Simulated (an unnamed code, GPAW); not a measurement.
# Ballistic transport through cyclohexane-1,4-dithiol between two Au chains, from relaxation to T(E), part 3 of 4

How well does cyclohexane-1,4-dithiol between two Au chains conduct once its atoms have relaxed, and how much do cheaper levels lose?

GPAW 26.7.0 and the unnamed code; unnamed-code plane waves; relaxation of the junction with the lead ends held; PAW set soft_1 (the session's first sound run).

So far, transmission at the Fermi level (one spin): step 4 (double-zeta polarised basis) 0.123.

## (5) Single-zeta polarised basis

Level of this step: GPAW LCAO, PAW setups; Landauer transmission from Green's functions with principal layers (ASE), zero bias (GPAW).

The second zeta is dropped, the polarisation orbitals stay.

The input, run.py:

```python
import json
import numpy as np
from ase import Atoms
from ase.transport.calculators import TransportCalculator
from gpaw import GPAW, FermiDirac
from gpaw.lcao.tools import get_lcao_hamiltonian
from scipy.linalg import eigh

# The junction with lead layers at both ends, along the third cell vector
device = Atoms(
    ['Au', 'Au', 'Au', 'Au', 'Au', 'Au', 'S', 'H', 'H', 'C', 'H', 'C', 'H', 'H', 'C', 'C', 'H', 'H', 'C', 'H', 'C', 'H', 'H', 'S', 'Au', 'Au', 'Au', 'Au', 'Au', 'Au'],
    positions=[
        [6.35545, 6.71897, 1.30000],
        [6.35545, 6.71897, 3.90000],
        [6.35545, 6.71897, 6.50000],
        [6.35545, 6.71897, 9.10000],
        [6.93781, 5.37371, 11.21078],
        [7.19092, 6.47702, 13.51447],
        [8.06573, 6.81635, 15.55066],
        [5.41930, 7.66902, 16.69111],
        [6.75060, 8.16981, 17.73929],
        [6.99544, 6.18787, 16.91710],
        [6.36675, 5.38445, 16.50745],
        [6.11116, 7.31485, 17.46770],
        [8.63193, 6.41411, 18.30873],
        [8.50305, 4.79172, 17.62491],
        [7.91225, 5.63173, 18.01563],
        [5.31216, 6.85485, 18.70392],
        [4.71680, 7.69361, 19.09048],
        [4.59989, 6.06624, 18.41051],
        [7.11383, 5.17561, 19.25137],
        [6.86527, 7.11705, 20.19992],
        [6.23776, 6.30742, 19.80346],
        [6.46643, 4.32526, 18.98373],
        [7.80366, 4.81675, 20.02762],
        [5.13999, 5.70643, 21.15795],
        [5.99837, 6.03323, 23.20234],
        [7.08809, 5.48689, 25.45929],
        [6.35545, 6.71897, 27.59218],
        [6.35545, 6.71897, 30.19218],
        [6.35545, 6.71897, 32.79218],
        [6.35545, 6.71897, 35.39218]],
    cell=[[12.7109, 0.0, 0.0], [0.0, 13.43794, 0.0], [0.0, 0.0, 36.69218]],
    pbc=True)

# One principal layer of the lead: the first 3 atoms of the device
lead = Atoms(
    ['Au', 'Au', 'Au'],
    positions=[
        [6.35545, 6.71897, 1.30000],
        [6.35545, 6.71897, 3.90000],
        [6.35545, 6.71897, 6.50000]],
    cell=[[12.7109, 0.0, 0.0], [0.0, 13.43794, 0.0], [0.0, 0.0, 7.8]],
    pbc=True)

settings = dict(mode='lcao', basis='szp(dzp)', xc='PBE', h=0.2,
                occupations=FermiDirac(0.1), maxiter=250,
                mixer=dict(beta=0.1, nmaxold=8, weight=100.0),
                convergence=dict(density=0.0001))
energies = np.arange(-2, 2 + 1e-9, 0.025)
eta = 0.0001
n1, n2 = 1, 1
# k and -k transmit alike, so half of the mesh across the current serves
mesh = [(i, j) for i in range(n1) for j in range(n2) if (i, j) <= (-i % n1, -j % n2)]
weights = np.array([1 if (i, j) == (-i % n1, -j % n2) else 2 for i, j in mesh]) / (n1 * n2)


def ground_state(atoms, size, txt):
    atoms.calc = GPAW(kpts={'size': size, 'gamma': True}, symmetry={'tolerance': 1e-3}, txt=txt, **settings)
    atoms.get_potential_energy()
    return atoms.calc.get_fermi_level()


def blocks(atoms, fermi, points, nz, cells):
    """H - E_F S and S between cell 0 and the cells above it, at each point across the current."""
    kz = np.arange(nz) / nz
    calc = atoms.calc.fixed_density(kpts=[(*k, z) for k in points for z in kz], symmetry='off', txt=None)
    H, S = get_lcao_hamiltonian(calc)
    H = (H - fermi * S).reshape(len(H), len(points), nz, *S.shape[1:])
    S = S.reshape(H.shape[1:])
    phases = [np.exp(-2j * np.pi * kz * R) / nz for R in cells]
    return [(np.einsum('skzij,z->ksij', H, p), np.einsum('kzij,z->kij', S, p)) for p in phases]


def pair(a, b):
    return np.block([[a, b], [b.T.conj(), a]])


def count_channels(h, s, cells, nk=240):
    """Half the number of times that the lead's bands cross each energy, unfolded to its shortest repeat."""
    b = len(h) // cells
    bands = []
    for k in (np.arange(nk + 1) + 0.5) / nk:
        hk, sk = h[:b, :b].copy(), s[:b, :b].copy()
        for R in range(1, cells):
            phase, block = np.exp(2j * np.pi * k * R), slice(R * b, (R + 1) * b)
            hk += h[:b, block] * phase + (h[:b, block] * phase).T.conj()
            sk += s[:b, block] * phase + (s[:b, block] * phase).T.conj()
        w, u = eigh(sk)
        x = u[:, w > 1e-5] / w[w > 1e-5]**0.5  # drop near-dependent combinations
        bands.append(np.r_[eigh(x.T.conj() @ hk @ x, eigvals_only=True), [1e9] * (w <= 1e-5).sum()])
    below = np.array(bands)[:, :, None] < energies
    return (below[1:] != below[:-1]).sum((0, 1)) / 2


fermi_lead = ground_state(lead, (1, 1, 15), 'lead.txt')
fermi_device = ground_state(device, (1, 1, 2), 'device.txt')
T, channels, eigen, tail, misfit, shifts = [], [], [], 0.0, 0.0, []
for first in range(0, len(mesh), 123):
    points = [(i / n1, j / n2) for i, j in mesh[first:first + 123]]
    (H0k, S0k), (H1k, S1k), (H2k, _) = blocks(lead, fermi_lead, points, 5, range(3))
    [(Hk, Sk)] = blocks(device, fermi_device, points, 2, [0])
    tail = max(tail, abs(H2k).max())
    for H0, S0, H1, S1, H, S in zip(H0k, S0k, H1k, S1k, Hk, Sk):
        n = len(S0)
        # Shift the lead onto the potential of the device's first layer
        shift = ((H[:, 0, 0] - H0[:, 0, 0]) / S0[0, 0]).real.mean()
        shifts.append(shift)
        misfit = max(misfit, abs(H[:, :n, :n] - H0 - shift * S0).max())
        Tk, Ck, Ek = [], [], []
        for s in range(len(H)):
            t = s % len(H0)  # a lead without moments serves both spins
            h1, s1 = pair(H0[t] + shift * S0, H1[t] + shift * S1), pair(S0, S1)
            leads = dict(h1=h1, s1=s1, energies=energies, eta=eta, eta1=eta, eta2=eta)
            calc = TransportCalculator(h=H[s], s=S, eigenchannels=3, **leads)
            Tk.append(calc.get_transmission())
            Ek.append(np.sort(calc.eigenchannels_ne, axis=0)[::-1])
            Ck.append(count_channels(h1, s1, 6))
        T.append(Tk)
        channels.append(Ck)
        eigen.append(Ek)
T, channels = np.array(T), np.array(channels)
mean, open_channels = np.einsum('kse,k->se', T, weights), np.einsum('kse,k->se', channels, weights)

print(f'basis functions: device {len(S)}, principal layer {n}')
print(f'Fermi level: lead {fermi_lead:.4f} eV, device {fermi_device:.4f} eV; lead shifted by {np.mean(shifts):.4f} eV')
print(f'largest coupling past the next layer {tail:.2e} eV, largest misfit of the first layer {misfit:.3f} eV')
print('  E-E_F (eV)   ' + 'T (one spin)  channels')
for e, t, c in zip(energies, mean.T, open_channels.T):
    print(f'{e:10.3f}  ', *[f'{x:11.4e}' for x in t], *[f'{x:9.4f}' for x in c])

kT = 8.617333e-5 * 300
fine = np.linspace(energies[0], energies[-1], 4001)
both = np.exp(np.interp(fine, energies, np.log(np.maximum(mean.sum(0) * 2 / len(mean), 1e-30))))
fermi = lambda mu: 1 / (1 + np.exp(np.clip((fine - mu) / kT, -200, 200)))
slope = fermi(0) * (1 - fermi(0)) / kT
G = np.trapezoid(both * slope, fine) / 2
seebeck = -np.trapezoid(both * slope * fine, fine) / (2 * G * 300) * 1e6
print(f'conductance at 300 K: {G:.5g} G0 a cell; thermopower {seebeck:.4g} uV/K')
bias = [0.1, 0.2, 0.5, 1.0, 1.5, 2.0]
current = [38.74 * np.trapezoid(both * (fermi(V / 2) - fermi(-V / 2)), fine) for V in bias]
for V, I in zip(bias, current):
    print(f'current from the zero-bias T(E) at {V} V: {I:.5g} uA')
zero = abs(energies).argmin()
json.dump(dict(energies=energies.tolist(), T=mean.tolist(), channels=open_channels.tolist(), G=G, seebeck=seebeck,
               bias=bias, current=current, tail=tail, misfit=misfit, shift=np.mean(shifts), n_device=len(S), n_lead=n,
               fermi=[fermi_lead, fermi_device], energy=device.get_potential_energy(),
               moments=device.get_magnetic_moments().tolist(), mesh=mesh, weights=weights.tolist(),
               T_k=T[:, :, zero].tolist(), eigen=np.array(eigen[0]).tolist()), open('result.json', 'w'))
```

Launch:

```console
$ OMP_NUM_THREADS=1 OPENBLAS_NUM_THREADS=1 python run.py
```

The program printed:

```text
basis functions: device 220, principal layer 27
Fermi level: lead -5.0771 eV, device -4.6920 eV; lead shifted by -0.0189 eV
largest coupling past the next layer 2.47e-07 eV, largest misfit of the first layer 0.130 eV
  E-E_F (eV)   T (one spin)  [channel counts left out]
    -2.000    2.4279e-02
    -1.975    3.1853e-03
    -1.950    1.4119e-03
    -1.925    2.4467e-03
    -1.900    2.6928e-03
    -1.875    2.3659e-03
    -1.850    1.8546e-03
    -1.825    1.3754e-03
    -1.800    1.0104e-03
    -1.775    7.7156e-04
    -1.750    6.4619e-04
    -1.725    6.2500e-04
    -1.700    7.2303e-04
    -1.675    1.0168e-03
    -1.650    1.7765e-03
    -1.625    4.1173e-03
[...]
1.825    8.2481e-05
     1.850    8.5560e-05
     1.875    8.8885e-05
     1.900    9.2474e-05
     1.925    9.6350e-05
     1.950    1.0054e-04
     1.975    1.0506e-04
     2.000    1.0995e-04
conductance at 300 K: 0.12683 G0 a cell; thermopower 121.1 uV/K
current from the zero-bias T(E) at 0.1 V: 1.0694 uA
current from the zero-bias T(E) at 0.2 V: 2.626 uA
current from the zero-bias T(E) at 0.5 V: 11.539 uA
current from the zero-bias T(E) at 1.0 V: 17.518 uA
current from the zero-bias T(E) at 1.5 V: 17.642 uA
current from the zero-bias T(E) at 2.0 V: 17.678 uA
```

This step gave:

| Quantity | Value |
| --- | --- |
| conductance | 0.1268 G₀ |
| largest coupling past the next principal layer | 2.47e-7 eV |
| largest misfit of the first principal layer | 0.1298 eV |
| shift that aligns the lead | -0.01889 eV |
| basis functions of the junction | 220 |
| basis functions of a principal layer | 27 |
| transmission at the Fermi level (one spin) | 0.09412 |

One spin. The transmission, zone mean by energy, zero at the Fermi level:

| energy (eV) | transmission, zone mean |
| --- | --- |
| -2.000 | 0.0243 |
| -1.800 | 0.00101 |
| -1.600 | 0.0143 |
| -1.475 | 0.925 |
| -1.400 | 0.00168 |
| -1.200 | 0.0435 |
| -1.000 | 0.00301 |
| -0.800 | 0.00145 |
| -0.600 | 0.00425 |
| -0.400 | 0.0901 |
| -0.200 | 0.915 |
| -0.175 | 0.950 |
| 0.000 | 0.0941 |
| 0.200 | 0.00427 |
| 0.400 | 6.3e-4 |
| 0.600 | 1.9e-4 |
| 0.800 | 9.6e-5 |
| 1.000 | 6.6e-5 |
| 1.200 | 5.6e-5 |
| 1.400 | 5.6e-5 |
| 1.600 | 6.3e-5 |
| 1.800 | 8.0e-5 |
| 2.000 | 1.1e-4 |

Not self-consistent under bias; the bias window is split evenly. The current through one cell, from the zero-bias transmission by bias:

| bias (V) | current through one cell, from the zero-bias transmission (μA) |
| --- | --- |
| 0.100 | 1.07 |
| 0.200 | 2.63 |
| 0.500 | 11.5 |
| 1.000 | 17.5 |
| 1.500 | 17.6 |
| 2.000 | 17.7 |

Table of transmission of the three most open eigenchannels by energy, zero at the Fermi level:

| energy (eV) | channel 1 | channel 2 | channel 3 |
| --- | --- | --- | --- |
| -2.000 | 0.0242 | 5.8e-5 | 2.0e-5 |
| -1.900 | 0.00254 | 1.5e-4 | 3.0e-9 |
| -1.800 | 8.6e-4 | 1.5e-4 | 1.7e-7 |
| -1.700 | 6.1e-4 | 1.1e-4 | 2.4e-6 |
| -1.600 | 0.0140 | 2.4e-4 | 7.3e-7 |
| -1.500 | 0.0427 | 4.1e-5 | 4.1e-11 |
| -1.400 | 0.00149 | 1.9e-4 | 6.0e-8 |
| -1.300 | 8.2e-4 | 1.0e-4 | 2.3e-10 |
| -1.200 | 0.0427 | 8.8e-4 | 1.2e-5 |
| -1.100 | 0.0121 | 0.00395 | 5.4e-6 |
| -1.000 | 0.00273 | 2.7e-4 | 8.9e-6 |
| -0.900 | 0.00125 | 3.3e-5 | 9.8e-6 |
| -0.800 | 0.00143 | 1.8e-5 | 5.8e-6 |
| -0.700 | 0.00147 | 6.2e-6 | 8.4e-7 |
| -0.600 | 0.00425 | 2.9e-6 | 2.5e-7 |
| -0.500 | 0.0157 | 1.5e-6 | 1.0e-7 |
| -0.400 | 0.0901 | 8.1e-7 | 5.0e-8 |
| -0.300 | 0.659 | 4.7e-7 | 2.6e-8 |
| -0.200 | 0.915 | 2.2e-7 | 1.3e-8 |
| -0.100 | 0.388 | 1.8e-8 | 1.6e-9 |
| 0.000 | 0.0941 | 0 | 0 |
| 0.100 | 0.0167 | 0 | 0 |
| 0.200 | 0.00427 | 0 | 0 |
| 0.300 | 0.00147 | 0 | 0 |
| 0.400 | 6.3e-4 | 0 | 0 |
| 0.500 | 3.2e-4 | 0 | 0 |
| 0.600 | 1.9e-4 | 0 | 0 |
| 0.700 | 1.3e-4 | 0 | 0 |
| 0.800 | 9.6e-5 | 0 | 0 |
| 0.900 | 7.7e-5 | 0 | 0 |
| 1.000 | 6.6e-5 | 0 | 0 |
| 1.100 | 5.9e-5 | 0 | 0 |
| 1.200 | 5.6e-5 | 0 | 0 |
| 1.300 | 5.5e-5 | 0 | 0 |
| 1.400 | 5.6e-5 | 0 | 0 |
| 1.500 | 5.9e-5 | 0 | 0 |
| 1.600 | 6.3e-5 | 0 | 0 |
| 1.700 | 7.0e-5 | 0 | 0 |
| 1.800 | 8.0e-5 | 0 | 0 |
| 1.900 | 9.2e-5 | 0 | 0 |
| 2.000 | 1.1e-4 | 0 | 0 |

The conductance, 0.127 G₀, lies 25 % below that of the dzp run.

## (6) Minimal basis

One function for each valence shell of the setup, as for a first survey of a large system.

Edit run.py of step 5 so:

```diff
@@ -55,3 +55,3 @@
 
-settings = dict(mode='lcao', basis='szp(dzp)', xc='PBE', h=0.2,
+settings = dict(mode='lcao', basis='sz(dzp)', xc='PBE', h=0.2,
                 occupations=FermiDirac(0.1), maxiter=250,
```

The program printed:

```text
basis functions: device 114, principal layer 18
Fermi level: lead -5.0194 eV, device -4.6894 eV; lead shifted by -0.0160 eV
largest coupling past the next layer 2.47e-07 eV, largest misfit of the first layer 0.126 eV
  E-E_F (eV)   T (one spin)  channels
    -2.000    1.7000e-02    3.0000
    -1.975    5.8140e-03    3.0000
    -1.950    1.0546e-03    3.0000
[...]
1.975    1.4492e-04    1.0000
     2.000    1.5145e-04    1.0000
conductance at 300 K: 0.084638 G0 a cell; thermopower 137.8 uV/K
current from the zero-bias T(E) at 0.1 V: 0.73322 uA
current from the zero-bias T(E) at 0.2 V: 1.9347 uA
current from the zero-bias T(E) at 0.5 V: 10.335 uA
current from the zero-bias T(E) at 1.0 V: 15.443 uA
current from the zero-bias T(E) at 1.5 V: 15.536 uA
current from the zero-bias T(E) at 2.0 V: 15.57 uA
```

This step gave:

| Property | Result |
| --- | --- |
| conductance | 0.08464 G₀ |
| largest misfit of the first principal layer | 0.1257 eV |
| shift that aligns the lead | -0.01601 eV |
| basis functions of the junction | 114 |
| basis functions of a principal layer | 18 |
| transmission at the Fermi level (one spin) | 0.05790 |
| open channels of the lead at the Fermi level (one spin) | 1 |

The conductance, 0.0846 G₀, lies 50 % below that of the dzp run.

## (7) LDA in the dzp basis: xc = "LDA"

Back in the dzp basis, the functional changes from PBE to LDA, to set the spread between functionals beside that between bases.

Edit run.py of step 6 so:

```diff
@@ -55,3 +55,3 @@
 
-settings = dict(mode='lcao', basis='sz(dzp)', xc='PBE', h=0.2,
+settings = dict(mode='lcao', basis='dzp', xc='LDA', h=0.2,
                 occupations=FermiDirac(0.1), maxiter=250,
```

The program printed:

```text
basis functions: device 334, principal layer 45
Fermi level: lead -5.6047 eV, device -5.0544 eV; lead shifted by -0.0195 eV
largest coupling past the next layer 2.28e-07 eV, largest misfit of the first layer 0.108 eV
  E-E_F (eV)   T (one spin)  channels
    -2.000    7.6596e-01    3.0000
    -1.975    9.1432e-01    3.0000
    -1.950    1.6543e-01    3.0000
[...]
1.975    1.8188e-04    1.0000
     2.000    1.9163e-04    1.0000
conductance at 300 K: 0.22375 G0 a cell; thermopower 113.7 uV/K
current from the zero-bias T(E) at 0.1 V: 1.8565 uA
current from the zero-bias T(E) at 0.2 V: 4.2999 uA
current from the zero-bias T(E) at 0.5 V: 14.124 uA
current from the zero-bias T(E) at 1.0 V: 18.671 uA
current from the zero-bias T(E) at 1.5 V: 18.753 uA
current from the zero-bias T(E) at 2.0 V: 18.818 uA
```

This step gave:

```
conductance                                    : 0.2237 G₀
largest coupling past the next principal layer : 2.28e-7 eV
largest misfit of the first principal layer    : 0.1080 eV
shift that aligns the lead                     : -0.01950 eV
basis functions of the junction                : 334
basis functions of a principal layer           : 45
transmission at the Fermi level (one spin)     : 0.1712
```

The conductance, 0.224 G₀, lies 32 % above that of the dzp run.

## (8) The structure as built: geometry = "as built"

The dzp basis with PBE on the structure as first built shows what the relaxation was worth.

Edit run.py of step 7 so:

```diff
@@ -16,24 +16,24 @@
         [6.35545, 6.71897, 9.10000],
-        [6.93781, 5.37371, 11.21078],
-        [7.19092, 6.47702, 13.51447],
-        [8.06573, 6.81635, 15.55066],
-        [5.41930, 7.66902, 16.69111],
-        [6.75060, 8.16981, 17.73929],
-        [6.99544, 6.18787, 16.91710],
-        [6.36675, 5.38445, 16.50745],
-        [6.11116, 7.31485, 17.46770],
-        [8.63193, 6.41411, 18.30873],
-        [8.50305, 4.79172, 17.62491],
-        [7.91225, 5.63173, 18.01563],
-        [5.31216, 6.85485, 18.70392],
-        [4.71680, 7.69361, 19.09048],
-        [4.59989, 6.06624, 18.41051],
-        [7.11383, 5.17561, 19.25137],
-        [6.86527, 7.11705, 20.19992],
-        [6.23776, 6.30742, 19.80346],
-        [6.46643, 4.32526, 18.98373],
-        [7.80366, 4.81675, 20.02762],
-        [5.13999, 5.70643, 21.15795],
-        [5.99837, 6.03323, 23.20234],
-        [7.08809, 5.48689, 25.45929],
+        [6.35545, 6.71897, 11.70000],
+        [6.35545, 6.71897, 14.30000],
+        [6.36628, 4.47145, 14.98633],
+        [3.81728, 4.30482, 16.47965],
+        [4.49822, 5.91828, 16.70361],
+        [5.97151, 4.31924, 16.76064],
+        [5.98788, 3.25000, 17.00301],
+        [4.57143, 4.87447, 17.03664],
+        [7.11026, 6.09270, 17.29828],
+        [8.01915, 4.58541, 17.43647],
+        [7.03325, 5.03889, 17.59727],
+        [4.23606, 4.81195, 18.52910],
+        [3.25000, 5.26526, 18.68969],
+        [4.15905, 3.75801, 18.82787],
+        [6.69775, 4.97666, 19.08969],
+        [5.27959, 6.60129, 19.12804],
+        [5.29741, 5.53120, 19.36656],
+        [6.77111, 3.93299, 19.42329],
+        [7.45216, 5.54649, 19.64616],
+        [4.90028, 5.36520, 21.13826],
+        [6.35545, 6.71897, 22.39218],
+        [6.35545, 6.71897, 24.99218],
         [6.35545, 6.71897, 27.59218],
@@ -55,3 +55,3 @@
 
-settings = dict(mode='lcao', basis='dzp', xc='LDA', h=0.2,
+settings = dict(mode='lcao', basis='dzp', xc='PBE', h=0.2,
                 occupations=FermiDirac(0.1), maxiter=250,
```

The program printed:

```text
basis functions: device 334, principal layer 45
Fermi level: lead -5.2383 eV, device -4.7885 eV; lead shifted by -0.0001 eV
largest coupling past the next layer 2.46e-07 eV, largest misfit of the first layer 0.036 eV
  E-E_F (eV)   T (one spin)  [channel counts left out]
    -2.000    7.5724e-02
    -1.975    8.0809e-02
    -1.950    9.3281e-02
[...]
1.975    4.2638e-05
     2.000    3.6783e-05
conductance at 300 K: 0.0048144 G0 a cell; thermopower 274.8 uV/K
current from the zero-bias T(E) at 0.1 V: 0.05016 uA
current from the zero-bias T(E) at 0.2 V: 0.22791 uA
current from the zero-bias T(E) at 0.5 V: 4.1905 uA
current from the zero-bias T(E) at 1.0 V: 10.579 uA
current from the zero-bias T(E) at 1.5 V: 10.765 uA
current from the zero-bias T(E) at 2.0 V: 10.827 uA
```

This step gave:

* conductance: 0.004814 G₀
* largest coupling past the next principal layer: 2.46e-7 eV
* largest misfit of the first principal layer: 0.03589 eV
* shift that aligns the lead: -1.16e-4 eV
* transmission at the Fermi level (one spin): 0.002369

The conductance, 0.00481 G₀, lies a factor of 35 below that of the dzp run.

## (9) All levels side by side

The series side by side:

| no. | run | conductance (G₀) |
| --- | --- | --- |
| 1 | dzp | 0.1697 |
| 2 | szp | 0.1268 |
| 3 | sz | 0.08464 |
| 4 | dzp LDA | 0.2237 |
| 5 | asbuilt | 0.004814 |

(Part 3 of 4 ends here.)

[Logs are printed without paths, hosts, clocks, repeated set-up lines and the standing remarks that a program may print on its own settings, such as how far it seeks lower states.]

[Hosts, paths, dates, database ids (printed as entryN), source tags and the programs' standing remarks are cut or masked in the printed files.]
